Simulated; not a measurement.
# NaNbSe3 (built on the sites of a database entry of NaNbO3): following an unstable mode

Which phase does NaNbSe3 (built on the sites of a database entry of NaNbO3) fall into along its unstable mode, and how much energy does it gain?

Method: DFT PBEsol, scalar-relativistic, plane waves, PAW.

The structure was built from a prototype and need not be the compound's stable phase.

### Step 1. Set-up

The structure is cubic, space group Pm-3m (No. 221). Conventional cell: a = 5.032 Å, b = 5.032 Å, c = 5.032 Å, α = 90.00°, β = 90.00°, γ = 90.00°. Na has 12 Se at 3.56 Å nearest. Nb has 6 Se at 2.52 Å nearest. Nearest to Se lie 2 Nb at 2.52 Å and 4 Na at 3.56 Å. Farther neighbours and most contacts between anions are not listed.

### Step 2. The dispersion

The cell comes from relaxations at this level that are not shown. Stability and thermal properties need the whole zone. Linear response on a 2×2×2 q mesh gives force constants as far as a supercell of that size would.

Contents of input.yaml:

```yaml
crystal:
  lattice:
    - [5.0315559458, 0.0, 0.0]
    - [0.0, 5.0315559458, 0.0]
    - [0.0, 0.0, 5.0315559458]
  atoms:
    - { symbol: Na, position: [0.0, 0.0, 0.0] }
    - { symbol: Nb, position: [0.5, 0.5, 0.5] }
    - { symbol: Se, position: [0.5, 0.5, 0.0] }
    - { symbol: Se, position: [0.0, 0.5, 0.5] }
    - { symbol: Se, position: [0.5, 0.0, 0.5] }
kpoints:
  mp_grid: { grid: [8, 8, 8] }
hamiltonian:
  xc: pbesol
scf:
  occupations: { method: methfessel_paxton, width: 0.2 }
output:
  eigenvalues: true
phonons:
  method: dfpt
  qmesh: [2, 2, 2]
  temperatures: { t_max: 1000, t_step: 50 }
  qpath:
    path:
      - [[0.0, 0.0, 0.0], [0.0, 0.5, 0.0], [0.5, 0.5, 0.0], [0.0, 0.0, 0.0], [0.5, 0.5, 0.5], [0.0, 0.5, 0.0]]
      - [[0.5, 0.5, 0.5], [0.5, 0.5, 0.0]]
    npoints: 10
```

Command:

```
> dft run input.yaml --threads 8 --pin off --max-ram 14336MiB --backend cpu --events-out ev --progress --plain --runs-dir out
```

Numbers of over 12 decimals in the logs are rounded to 6 here.

The program printed:

```text
Engine: dft, aarch64-unknown-linux-gnu
Pseudopotentials: kind: paw
Pseudopotential: Na, paw, valence charge 9, recommended cutoff 420 eV (normal), Na.paw
Pseudopotential: Nb, paw, valence charge 13, recommended cutoff 420 eV (normal), Nb.paw
Pseudopotential: Se, paw, valence charge 16, recommended cutoff 420 eV (normal), Se.paw
Functional definition: PBEsol
  exchange = pbesol_x
  correlation = pbesol_c
Crystal: 5 atoms, lattice volume = 127.382 Å³
Basis set: ecut = 420 eV, 2517 PW (Γ), exchange–correlation on 72×72×72 points (8 copies of the dense FFT grid, shifted against one another)
Bands: 42, of which v1, the nominal top of the filled ones, is band 35 counted from 1 (34 counted from 0)
Symmetry: 48 space group operations
k-points: 35 of 512
Non-local potential: Na, projectors of the file, l = 0: 3, l = 1: 2, l = 2: 1
Non-local potential: Nb, projectors of the file, l = 0: 3, l = 1: 2, l = 2: 2, l = 3: 1
Non-local potential: Se, projectors of the file, l = 0: 2, l = 1: 2, l = 2: 3, l = 3: 1
PAW form: soft (Blöchl's): semilocal exchange-correlation on the pseudo side does not see the compensation charge
PAW frozen core: Na, regenerated for the run's functional, and the local potential with it (the file was generated under x = pbe(κ = 0.804, μ = 0.219515), c = pbe(β = 0.066725))
PAW frozen core: Nb, regenerated for the run's functional, and the local potential with it (the file was generated under x = pbe(κ = 0.804, μ = 0.219515), c = pbe(β = 0.066725))
PAW frozen core: Se, regenerated for the run's functional, and the local potential with it (the file was generated under x = pbe(κ = 0.804, μ = 0.219515), c = pbe(β = 0.066725))
PAW one-centre angular grid: Na, 110 points (default); XC on 64 Gauss nodes
PAW one-centre angular grid: Nb, 590 points (default); XC on 64 Gauss nodes
PAW one-centre angular grid: Se, 590 points (default); XC on 64 Gauss nodes
Initial density: superposition of atomic densities (neutral atoms: chi_scale 0, normalization atom), corrected by the library's trained network
Initial wavefunctions: pseudopotential atomic-orbital guess
Functional: x = pbesol(κ = 0.804, μ = 0.123457), c = pbesol(β = 0.046)
SCF iter   1: F=—  HF=-22246.976833 eV  |F-HF|=—  |Δ(HF+E_count)|=         —  Δρ=2.46e-3  dr2=9.65e-3  ethr=1.77e-3  ⟨swp⟩=5.9  Hψ=5148  notcnv=0
preconditioner: auto → LDOS  [metal: Δε(μ)=0.008 eV  Ē_g=8.078 eV  σ=0.200 eV  W_gap=0.03  n_scr=26 (ndim 8)  ℏωp=16.1 eV  f_vac=0.147  D(μ)=4.97/eV (n_scr^D=32)  β→1.0]
SCF iter   2: F=—  HF=-22246.977673 eV  |F-HF|=—  |Δ(HF+E_count)|=   8.39e-4  S|Δr|=    0.00e0  Δρ=1.16e-3  dr2=1.24e-3  ethr=1.38e-5  ⟨swp⟩=2.0  Hψ=2987  notcnv=0
SCF iter   3: F=—  HF=-22246.976836 eV  |F-HF|=—  |Δ(HF+E_count)|=   8.37e-4  S|Δr|=    0.00e0  Δρ=4.29e-4  dr2=4.11e-4  ethr=1.78e-6  ⟨swp⟩=2.0  Hψ=2620  notcnv=0
SCF iter   4: F=—  HF=-22246.976734 eV  |F-HF|=—  |Δ(HF+E_count)|=   1.02e-4  S|Δr|=    0.00e0  Δρ=1.18e-4  dr2=2.23e-5  ethr=5.87e-7  ⟨swp⟩=2.0  Hψ=2576  notcnv=0
SCF iter   5: F=—  HF=-22246.976740 eV  |F-HF|=—  |Δ(HF+E_count)|=   5.70e-6  S|Δr|=    0.00e0  Δρ=2.19e-5  dr2=4.21e-7  ethr=3.19e-8  ⟨swp⟩=2.0  Hψ=1846  notcnv=0
SCF iter   6: F=—  HF=-22246.976743 eV  |F-HF|=—  |Δ(HF+E_count)|=   2.60e-6  S|Δr|=    0.00e0  Δρ=9.47e-6  dr2=5.10e-8  ethr=6.01e-10  ⟨swp⟩=2.0  Hψ=2627  notcnv=0
SCF iter   7: F=—  HF=-22246.976743 eV  |F-HF|=—  |Δ(HF+E_count)|=   2.27e-8  S|Δr|=    0.00e0  Δρ=1.44e-6  dr2=3.45e-9  ethr=7.28e-11  ⟨swp⟩=2.0  Hψ=2568  notcnv=0
SCF iter   8: F=—  HF=-22246.976743 eV  |F-HF|=—  |Δ(HF+E_count)|=   1.80e-9  S|Δr|=    0.00e0  Δρ=1.75e-7  dr2=3.29e-11  ethr=4.93e-12  ⟨swp⟩=2.0  Hψ=1748  notcnv=0
SCF iter   9: F=-22246.976743 eV  HF=-22246.976743 eV  |F-HF|=7.28e-12  |Δ(HF+E_count)|=  2.91e-11  S|Δr|=    0.00e0  Δρ=1.49e-8  dr2=1.47e-13  ethr=1.00e-12  ⟨swp⟩=8.0  Hψ=6449  notcnv=0
SCF 1 converged in 9 iterations: F = -22246.976743 eV  dr2 = 1.47e-13
  greatest PAW one-centre occupation: 1.000 electrons in one spin orbital (limit 2), on the Se atom at site 4 (counted from 0), in its partial waves of l = 2
Initial density: read from a saved state, or passed on in memory by an earlier SCF of this step, an earlier step, the calling program or the single point that the run made first
iter 1 solved again at ethr=2.37e-7 eV; its pass at ethr=3.10e-3 eV (dr2=1.66e-4 eV) is discarded
SCF iter   1: F=—  HF=-22246.976742 eV  |F-HF|=—  |Δ(HF+E_count)|=         —  Δρ=5.99e-7  dr2=6.92e-10  ethr=2.37e-7  ⟨swp⟩=3.0  Hψ=8626  notcnv=0
eigensolver tolerance schedule: the retry pair's looser diagonalisation over-reported the residual by 239551.07 of it (diagonalisation noise at an unbounded share of the residual, at the tolerance the schedule requests for it); recorded, not acted on — ethr = c·dr2/N_el stays at c = 1.0e-1
preconditioner: auto → LDOS  [metal: Δε(μ)=0.002 eV  Ē_g=8.079 eV  σ=0.200 eV  W_gap=0.01  n_scr=26 (ndim 8)  ℏωp=16.1 eV  f_vac=0.143  D(μ)=5.04/eV (n_scr^D=32)  β→1.0]
SCF iter   2: F=—  HF=-22246.976743 eV  |F-HF|=—  |Δ(HF+E_count)|=   2.77e-7  S|Δr|=    0.00e0  Δρ=6.21e-7  dr2=5.89e-10  ethr=1.00e-12  ⟨swp⟩=4.0  Hψ=4286  notcnv=0
SCF iter   3: F=—  HF=-22246.976743 eV  |F-HF|=—  |Δ(HF+E_count)|=  4.47e-10  S|Δr|=    0.00e0  Δρ=3.54e-7  dr2=2.52e-10  ethr=1.00e-12  ⟨swp⟩=2.0  Hψ=2631  notcnv=0
SCF iter   4: F=—  HF=-22246.976743 eV  |F-HF|=—  |Δ(HF+E_count)|=  2.55e-11  S|Δr|=    0.00e0  Δρ=2.31e-7  dr2=9.87e-11  ethr=1.00e-12  ⟨swp⟩=1.0  Hψ=1470  notcnv=0
SCF iter   5: F=—  HF=-22246.976743 eV  |F-HF|=—  |Δ(HF+E_count)|=  1.46e-11  S|Δr|=    0.00e0  Δρ=1.51e-7  dr2=4.34e-11  ethr=1.00e-12  ⟨swp⟩=1.0  Hψ=1470  notcnv=0
SCF iter   6: F=—  HF=-22246.976743 eV  |F-HF|=—  |Δ(HF+E_count)|=  7.28e-12  S|Δr|=    0.00e0  Δρ=9.83e-8  dr2=1.83e-11  ethr=1.00e-12  ⟨swp⟩=1.0  Hψ=1470  notcnv=0
SCF iter   7: F=-22246.976743 eV  HF=-22246.976743 eV  |F-HF|=1.09e-11  |Δ(HF+E_count)|=  7.28e-12  S|Δr|=    0.00e0  Δρ=4.29e-8  dr2=3.49e-12  ethr=1.00e-12  ⟨swp⟩=2.7  Hψ=3011  notcnv=0
SCF 2 converged in 7 iterations: F = -22246.976743 eV  dr2 = 3.49e-12
  greatest PAW one-centre occupation: 1.000 electrons in one spin orbital (limit 2), on the Se atom at site 2 (counted from 0), in its partial waves of l = 2
phonons: the bands overlap, so this run is a metal and interpolates without the dipole-dipole term. If the crystal is really an insulator or semiconductor, its LO-TO splitting is missing
NSCF: frozen V_eff on 35 k-points
WARN: eigensolver did not converge (k=30): 1 band(s) unlocked after 20 sweeps at ethr=1.10e-12 eV (storage-precision floor; scheduled 1.00e-12 eV) (lowest unlocked band 41, counted from 0; max residual 6.64e-6 eV among the unlocked bands, 6.64e-6 eV over every band; other slots of this pass that fall short are told together in one closing line; warning suppressed until the next SCF loop or pass starts)
NSCF: frozen V_eff on 125 k-points
DFPT response loops at q = (0, 0, 0) (fractional): preconditioner auto → Kerker (q_TF=auto, 2.469 Å⁻¹) (partly filled bands, converged f_vac=0.143); β = 1.00, the filter's whole step (`scf.mixing.beta` (0.50) is not read by the response loops under this deck's `scf.mixing.preconditioner`; to damp them name `kerker` or `kerker_dos`, under which they read `scf.mixing.beta`, and type it under 1.00, their step now; both keys bind the ground state too); Broyden in place of MSR1
NSCF: frozen V_eff on 250 k-points
DFPT response loops at q = (0, 0, -0.5) (fractional): mixed as the last ones told, above
NSCF: frozen V_eff on 250 k-points
DFPT response loops at q = (0, -0.5, -0.5) (fractional): mixed as the last ones told, above
NSCF: frozen V_eff on 250 k-points
DFPT response loops at q = (-0.5, -0.5, -0.5) (fractional): mixed as the last ones told, above
SCF converged after 9 iterations
Stability not checked: this state was not tested for a lower state beside it, because cold or Methfessel-Paxton smearing, or corrected tetrahedra, fill the levels in a way that the test cannot read (fill_not_monotonic; see scf.lower_state_search)
Free energy (F): -22246.976743 eV
Harris-Foulkes:  -22246.976743 eV  (|F-HF|=7.28e-12)
Internal energy: -22246.950603 eV  (E = F + TS)
E sigma→0 (E₀):  -22246.970208 eV
Entropy (-TS):   -0.026140 eV (-5.228 meV/atom)
Fermi energy:    7.473082 eV
--- Per-component energies (eV) ---
  E_band       = -1579.137700
  E_kinetic    = 871.490773
  E_local      = -10358.545389  (includes V_loc(G=0)·N_el)
  E_nonlocal   = -1543.478795
  E_hartree    = 4749.792193
  E_xc         = -522.748961
  E_vxc        = -556.220468  (∫ρ·V_xc dr)
  E_paw        = -8873.308568  (= ΣΔE_a)
  E_vpaw       = 508.033610  (= ΣTr[D̂ρ^β])
  E_aug_tail   = -0.001818  (compensation charges beyond the density's cutoff)
  E_ewald      = -6573.418793
  E_core_change = 3.268754  (= ΣΔE_core)
  E_smearing   = -0.026140  (= −TS)
  E_closure    = -0.000000  (closes the sum)
  Σ components = -22246.976743   (vs F -22246.976743, Δ=0.00e0)
--- Band table (eV; the first three rows and the last of 35) ---
  k-point 0: bands = [... 31 lower, 6.2745, 6.5896, 6.5896, 6.5896, 7.0050, 7.0050, 7.0050, 8.5816, ... 3 higher]
  k-point 1: bands = [... 31 lower, 6.1899, 6.3196, 6.5955, 6.7307, 6.7307, 7.4733, 7.4733, 8.5866, ... 3 higher]
  k-point 2: bands = [... 31 lower, 5.4275, 6.0014, 6.6098, 6.7628, 6.7628, 8.2445, 8.2445, 8.5965, ... 3 higher]
  k-point 34: bands = [... 31 lower, 2.8905, 7.7473, 7.7473, 7.7473, 9.1750, 9.1750, 9.1750, 9.5391, ... 3 higher]
--- Phonons (Γ-DFPT): 4 representative perturbations + reference (Σ response iterations 12) ---
  ASR residual: 4.183e-5 → 0.000e0 eV/Å²; symmetrization residual: 9.539e-6 eV/Å²
  ASR residual per site (eV/Å²): 1.21e-8 4.18e-5 2.55e-5 2.55e-5 2.55e-5
  Γ frequencies (cm⁻¹): -41.73 -41.73 -41.73 0.00 0.00 0.00 43.75 43.75 43.75 55.67 55.67 55.67 232.82 232.82 232.82
--- Phonons (arbitrary-q DFPT): 4 irreducible q on the 2×2×2 mesh ---
  q = [0.0000, 0.0000, 0.0000] (star 1, of the zone-centre solve; hermiticity 1.64e-6, symmetrization 5.23e-12): -41.73 -41.73 -41.73 -0.00 -0.00 -0.00 43.75 43.75 43.75 55.67 55.67 55.67 232.82 232.82 232.82
  q = [0.0000, 0.0000, -0.5000] (star 3, 9 solved perturbations in 975 linear systems a pass and spin channel, the states on 125 of 512 k-point pairs; hermiticity 5.54e-7, symmetrization 1.44e-12): -36.88 -36.88 -31.17 -31.17 -21.17 46.92 46.92 58.36 82.46 82.94 82.94 185.25 229.35 229.35 247.37
  q = [0.0000, -0.5000, -0.5000] (star 3, 9 solved perturbations in 975 linear systems a pass and spin channel, the states on 125 of 512 k-point pairs; hermiticity 1.01e-6, symmetrization 6.66e-13): -58.50 -53.23 -35.86 -35.86 -33.14 48.18 72.88 72.88 81.83 81.83 122.08 185.56 185.56 226.14 268.28
  q = [-0.5000, -0.5000, -0.5000] (star 1, 4 solved perturbations in 350 linear systems a pass and spin channel, the states on 125 of 512 k-point pairs; hermiticity 5.12e-7, symmetrization 1.73e-11): -140.74 -140.74 -58.44 -58.44 -58.44 -31.11 -31.11 -31.11 120.34 120.34 120.34 183.16 183.16 183.16 286.12
  sum rule: each row above includes the acoustic sum rule's correction from the zone centre's row sums; it moved no ω² by more than (0.35 cm⁻¹)²
  mesh force constants: q→R imaginary residual 2.21e-18; ASR residual 4.183e-5 → 0.000e0 eV/Å²; symmetrization residual 1.066e-14 eV/Å²
  interpolated dispersion: 62 rows × 15 modes
  density of states and harmonic sums: on the 12×12×12 q-mesh, interpolated from the force constants of a 2×2×2 supercell (no non-analytic term)
  largest difference from the sums on the solved wave vectors: F 2.14e-1 eV, S 2.77e-4 and C_V 6.52e-5 eV/K
  zero-point energy: 0.079328 eV/cell   skipped modes (ω ≤ 0): 416, of them read as no rigid motion or as one in doubt: 413 (4.766e0 modes/cell left out, lowest -140.74 cm⁻¹)   left out of the sums: 3.18e-1 of the cell's modes: C_V's classical limit lies that fraction below 3 k_B per atom; for a crystal, a wire or a layer, F and S can be off by more, and a phonons.interpolated_qmesh denser along its periods is the remedy for the sampling
```

Elapsed: 6.2 min, on 8 threads of Arm Neoverse N1, shared host; peak memory 2 GiB.

Numbers from this step:

| Quantity | Value |
| --- | --- |
| volume per atom | 25.48 Å³ |
| gap on the k-mesh | 0 eV |
| sum-rule residual before enforcement | 4.18e-5 eV/Å² |
| lowest frequency on the path | -140.7 cm⁻¹ |
| point group | m-3m |
| highest frequency on the path or at a solved wavevector | 288.2 cm⁻¹ |
| highest optical mode at the zone centre (no LO-TO term) | 232.8 cm⁻¹ |
| lowest optical zone-centre mode | -41.73 cm⁻¹ |
| lowest mode on the q mesh (acoustic modes at Γ apart) | -140.7 cm⁻¹ |

Frequencies (cm⁻¹) solved at each irreducible wavevector; negative means imaginary. Frequencies by wavevector, by row:

| q in reciprocal lattice units | star | mode 1 | mode 2 | mode 3 | mode 4 | mode 13 | mode 14 | mode 15 |
| --- | --- | --- | --- | --- | --- | --- | --- | --- |
| 0 0 0 | 1 | -41.7 | -41.7 | -41.7 | 0 | 232.8 | 232.8 | 232.8 |
| 0 0 -0.5 | 3 | -36.9 | -36.9 | -31.2 | -31.2 | 229.3 | 229.3 | 247.4 |
| 0 -0.5 -0.5 | 3 | -58.5 | -53.2 | -35.9 | -35.9 | 185.6 | 226.1 | 268.3 |
| -0.5 -0.5 -0.5 | 1 | -140.7 | -140.7 | -58.4 | -58.4 | 183.2 | 183.2 | 286.1 |

Interpolated from a 2×2×2 q mesh. Phonon branches along the path, in cm⁻¹:

| point | branch 1 | branch 2 | branch 3 | branch 4 | branch 12 | branch 13 | branch 14 | branch 15 |
| --- | --- | --- | --- | --- | --- | --- | --- | --- |
| Γ | -42 | -42 | -42 | 0 | 56 | 233 | 233 | 233 |
| halfway | -40 | -40 | -32 | -12 | 133 | 231 | 231 | 240 |
| X | -37 | -37 | -31 | -31 | 185 | 229 | 229 | 247 |
| halfway | -43 | -38 | -36 | -35 | 174 | 185 | 228 | 267 |
| M | -58 | -53 | -36 | -36 | 186 | 186 | 226 | 268 |
| halfway | -39 | -38 | -36 | -26 | 135 | 200 | 230 | 260 |
| Γ | -42 | -42 | -42 | 0 | 56 | 233 | 233 | 233 |
| halfway | -40 | -38 | -38 | -25 | 136 | 191 | 191 | 279 |
| R | -141 | -141 | -58 | -58 | 183 | 183 | 183 | 286 |
| halfway | -43 | -39 | -37 | -34 | 156 | 182 | 185 | 285 |
| X | -37 | -37 | -31 | -31 | 185 | 229 | 229 | 247 |
| jump to R | -141 | -141 | -58 | -58 | 183 | 183 | 183 | 286 |
| halfway | -94 | -58 | -34 | -34 | 162 | 184 | 184 | 287 |
| M | -58 | -53 | -36 | -36 | 186 | 186 | 226 | 268 |

Symmetry leaves 4 wavevectors to solve. The lowest mode among them, the acoustic zeros apart, lies at q = (-0.5, -0.5, -0.5) and is imaginary, 140.7i cm⁻¹, so the energy falls along it.

### Step 3. The mode frozen in, largest atomic shift 0 Å

The mode followed lies at q = (0, -0.5, -0.5) with frequency 58.5i cm⁻¹, one of the unstable modes though not the softest. At small amplitude the distorted cell has space group no. 127 by a symmetry search on the positions. The undistorted cell that holds it gives the zero of energy on the same k mesh.

System of this step: NaNbSe3 (built on the sites of a database entry of NaNbO3). It takes space group Pm-3m (No. 221, cubic). The conventional cell has a = 5.032 Å, b = 5.032 Å, c = 5.032 Å, α = 90.00°, β = 90.00°, γ = 90.00°. Nearest to Na lie 12 Se at 3.56 Å. Nearest to Nb lie 6 Se at 2.52 Å. Nearest to Se lie 2 Nb at 2.52 Å and 4 Na at 3.56 Å. Nearest to Se lie 2 Nb at 2.52 Å and 4 Na at 3.56 Å. Farther neighbours and most contacts between anions are not listed.

Contents of input.yaml:

```yaml
crystal:
  lattice:
    - [-5.0315559458, 0.0, 0.0]
    - [0.0, -5.0315559458, -5.0315559458]
    - [0.0, -5.0315559458, 5.0315559458]
  atoms:
    - { symbol: Na, position: [0.0, 0.5, 0.5] }
    - { symbol: Na, position: [0.0, 0.0, 0.0] }
    - { symbol: Nb, position: [0.5, 0.0, 0.5] }
    - { symbol: Nb, position: [0.5, 0.5, 0.0] }
    - { symbol: Se, position: [0.5, 0.25, 0.25] }
    - { symbol: Se, position: [0.5, 0.75, 0.75] }
    - { symbol: Se, position: [0.0, 0.0, 0.5] }
    - { symbol: Se, position: [0.0, 0.5, 0.0] }
    - { symbol: Se, position: [0.5, 0.25, 0.75] }
    - { symbol: Se, position: [0.5, 0.75, 0.25] }
kpoints:
  mp_grid: { grid: [8, 6, 6] }
hamiltonian:
  xc: pbesol
scf:
  occupations: { method: methfessel_paxton, width: 0.2 }
output:
  forces: true
  stress: true
  eigenvalues: true
```

The program printed:

```text
[...]
Crystal: 10 atoms, lattice volume = 254.763 Å³
Basis set: ecut = 420 eV, 5013 PW (Γ), exchange–correlation on 72×96×96 points (8 copies of the dense FFT grid, shifted against one another)
Bands: 84, of which v1, the nominal top of the filled ones, is band 70 counted from 1 (69 counted from 0)
Symmetry: 32 space group operations
[...]
k-points: 50 of 288
[...]
k-point 0: bands = [... 66 lower, 6.5909, 6.5909, 6.5945, 7.0037, 7.0058, 7.0058, 7.7147, 8.5821, ... 10 higher]
  k-point 1: bands = [... 66 lower, 6.3262, 6.5091, 6.6591, 7.0708, 7.2589, 7.3063, 7.5396, 8.7520, ... 10 higher]
  k-point 2: bands = [... 66 lower, 6.0516, 6.0739, 6.4711, 7.1387, 7.6830, 7.7745, 7.7865, 8.6583, ... 10 higher]
  k-point 49: bands = [... 66 lower, 5.2952, 5.2952, 7.7120, 7.7120, 9.0144, 9.0144, 9.1529, 9.1529, ... 10 higher]
[key lines of the parts left out:]
SCF converged after 7 iterations
Free energy (F): -44493.996953 eV
Fermi energy:    7.461943 eV
P = ⅓ Tr σ = -0.0748 GPa (-0.748 kbar)
```

It took 13 s on 8 threads; peak memory 1.6 GiB; 1.7 min of CPU time.

This step gave:

```yaml
pressure: -0.07479 GPa
energy_from_the_undistorted_cell: 0 meV/atom
```

The run ends at a pressure of -0.07 GPa.

### Step 4. The mode frozen in, largest atomic shift 0.6 Å

The atoms are moved along the unstable eigenvector, the largest shift by 0.6 Å, with the cell fixed.

input.yaml, the sections that differ from step 3:

```yaml
crystal:
  lattice:
    - [-5.0315559458, 0.0, 0.0]
    - [0.0, -5.0315559458, -5.0315559458]
    - [0.0, -5.0315559458, 5.0315559458]
  atoms:
    - { symbol: Na, position: [0.0, 0.5, 0.5] }
    - { symbol: Na, position: [0.0, 0.0, 0.0] }
    - { symbol: Nb, position: [0.5, 0.0, 0.5] }
    - { symbol: Nb, position: [0.5, 0.5, 0.0] }
    - { symbol: Se, position: [0.5, 0.3096237035, 0.3096237035] }
    - { symbol: Se, position: [0.5, 0.6903762965, 0.6903762965] }
    - { symbol: Se, position: [0.0, 0.0, 0.5] }
    - { symbol: Se, position: [0.0, 0.5, 0.0] }
    - { symbol: Se, position: [0.5, 0.1903762965, 0.8096237035] }
    - { symbol: Se, position: [0.5, 0.8096237035, 0.1903762965] }
# kpoints, hamiltonian, scf, output: as in step 3
```

The program printed:

```text
[...]
Crystal: 10 atoms, lattice volume = 254.763 Å³
Basis set: ecut = 420 eV, 5013 PW (Γ), exchange–correlation on 72×96×96 points (8 copies of the dense FFT grid, shifted against one another)
Bands: 84, of which v1, the nominal top of the filled ones, is band 70 counted from 1 (69 counted from 0)
Symmetry: 16 space group operations
[...]
k-points: 50 of 288
[...]
k-point 0: bands = [... 66 lower, 6.3109, 6.5168, 6.5168, 6.7315, 6.7382, 7.0295, 7.0295, 7.7941, ... 10 higher]
  k-point 1: bands = [... 66 lower, 6.2117, 6.2482, 6.5635, 6.7047, 6.8701, 7.0712, 7.3587, 8.1999, ... 10 higher]
  k-point 2: bands = [... 66 lower, 5.8584, 5.9340, 6.5628, 6.6003, 7.3968, 7.5177, 7.8289, 8.3521, ... 10 higher]
  k-point 49: bands = [... 66 lower, 5.3328, 5.3328, 7.3170, 7.3170, 8.1875, 8.1875, 8.7965, 8.7965, ... 10 higher]
[key lines of the parts left out:]
SCF converged after 7 iterations
Free energy (F): -44494.549427 eV
Fermi energy:    7.241856 eV
P = ⅓ Tr σ = -2.8731 GPa (-28.731 kbar)
```

Wall time 13 s (8 threads); peak memory 1.6 GiB; 1.7 min of CPU time.

This step gave:

* pressure: -2.873 GPa
* energy from the undistorted cell: -55.30 meV/atom

The energy, extrapolated to zero smearing, is -55.30 meV/atom against the undistorted cell.

The run ends at a pressure of -2.87 GPa, with forces up to 0.20 eV/Å.

(Part 1 of 2 ends here.)

[Logs are printed without paths, hosts, clocks, repeated set-up lines and the standing remarks that a program may print on its own settings, such as how far it seeks lower states.]

[Hosts, paths, dates, database ids (printed as entryN), source tags and the programs' standing remarks are cut or masked in the printed files.]
